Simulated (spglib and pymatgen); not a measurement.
Space group P-1 (No. 2); a = 5.078 Å, b = 8.604 Å, c = 8.995 Å, α = 100.74°, β = 103.80°, γ = 94.62°

| atom | site | symmetry | x | y | z |
|---|---|---|---|---|---|
| Li | 2i | 1 | 0.3558 | 0.8673 | 0.0100 |
| Li | 2i | 1 | 0.3150 | 0.5700 | 0.4283 |
| H | 2i | 1 | 0.4040 | 0.1756 | 0.7024 |
| H | 2i | 1 | 0.3636 | 0.0978 | 0.3493 |
| H | 2i | 1 | 0.0026 | 0.5435 | 0.8291 |
| H | 2i | 1 | 0.1542 | 0.6247 | 0.1731 |
| H | 2i | 1 | 0.6912 | 0.2954 | 0.2565 |
| H | 2i | 1 | 0.4968 | 0.3885 | 0.1522 |
| P | 2i | 1 | 0.1001 | 0.2304 | 0.4912 |
| P | 2i | 1 | 0.0342 | 0.0731 | 0.7675 |
| N | 2i | 1 | 0.1624 | 0.0909 | 0.3501 |
| N | 2i | 1 | 0.1963 | 0.1691 | 0.6617 |
| O | 2i | 1 | 0.2931 | 0.3792 | 0.5084 |
| O | 2i | 1 | 0.7963 | 0.2419 | 0.4521 |
| O | 2i | 1 | 0.1673 | 0.8274 | 0.1701 |
| O | 2i | 1 | 0.2656 | 0.0298 | 0.8872 |
| O | 2i | 1 | 0.1808 | 0.5182 | 0.1993 |
| O | 2i | 1 | 0.6523 | 0.3271 | 0.1536 |

Task: List the strongest reflections for Mo Kα radiation (λ = 0.71073 Å).

Result: Simulated powder pattern, Mo Kα, λ = 0.71073 Å (kinematic, ideal powder, no thermal factors, no anomalous dispersion; the 30 strongest lines at most, above 1 %, up to 2θ = 45°):

```json
[
 {"2θ (°)": "4.77", "I/Imax (%)": "100", "hkl": "(001)"},
 {"2θ (°)": "4.86", "I/Imax (%)": "77", "hkl": "(010)"},
 {"2θ (°)": "7.50", "I/Imax (%)": "17", "hkl": "(011)"},
 {"2θ (°)": "8.34", "I/Imax (%)": "74", "hkl": "(100)"},
 {"2θ (°)": "8.47", "I/Imax (%)": "21", "hkl": "(-1 0 1)"},
 {"2θ (°)": "9.09", "I/Imax (%)": "27", "hkl": "(1 -1 0)"},
 {"2θ (°)": "9.73", "I/Imax (%)": "23", "hkl": "(-1 1 1)+(020)"},
 {"2θ (°)": "9.76", "I/Imax (%)": "17", "hkl": "(0 -1 2)"},
 {"2θ (°)": "10.19", "I/Imax (%)": "13", "hkl": "(110)"},
 {"2θ (°)": "10.78", "I/Imax (%)": "29", "hkl": "(1 -1 1)"},
 {"2θ (°)": "11.59", "I/Imax (%)": "49", "hkl": "(1 1 -2)"},
 {"2θ (°)": "11.72", "I/Imax (%)": "74", "hkl": "(021)"},
 {"2θ (°)": "12.11", "I/Imax (%)": "74", "hkl": "(0 -2 2)"},
 {"2θ (°)": "12.55", "I/Imax (%)": "30", "hkl": "(111)"},
 {"2θ (°)": "12.85", "I/Imax (%)": "28", "hkl": "(-1 2 1)"},
 {"2θ (°)": "14.02", "I/Imax (%)": "13", "hkl": "(1 2 -2)"},
 {"2θ (°)": "14.14", "I/Imax (%)": "18", "hkl": "(0 -1 3)"},
 {"2θ (°)": "14.35", "I/Imax (%)": "38", "hkl": "(003)"},
 {"2θ (°)": "14.62", "I/Imax (%)": "14", "hkl": "(-1 0 3)+(030)"},
 {"2θ (°)": "15.27", "I/Imax (%)": "43", "hkl": "(-1 2 2)"},
 {"2θ (°)": "15.39", "I/Imax (%)": "11", "hkl": "(1 -2 2)"},
 {"2θ (°)": "15.54", "I/Imax (%)": "8.6", "hkl": "(0 -2 3)"},
 {"2θ (°)": "16.33", "I/Imax (%)": "8.7", "hkl": "(031)"},
 {"2θ (°)": "16.79", "I/Imax (%)": "8.1", "hkl": "(2 -1 0)"},
 {"2θ (°)": "17.52", "I/Imax (%)": "8.6", "hkl": "(1 3 -2)"},
 {"2θ (°)": "17.78", "I/Imax (%)": "9.1", "hkl": "(130)"},
 {"2θ (°)": "18.79", "I/Imax (%)": "7.9", "hkl": "(1 -2 3)"},
 {"2θ (°)": "19.76", "I/Imax (%)": "9.6", "hkl": "(131)"},
 {"2θ (°)": "21.98", "I/Imax (%)": "9.0", "hkl": "(1 3 -4)"},
 {"2θ (°)": "26.03", "I/Imax (%)": "9.9", "hkl": "(-1 4 3)+(2 -3 3)"}
]
```

Coordinates from mp-1203183 of the Materials Project (computed, not measured). Worked out with spglib and pymatgen to 0.01 Å.
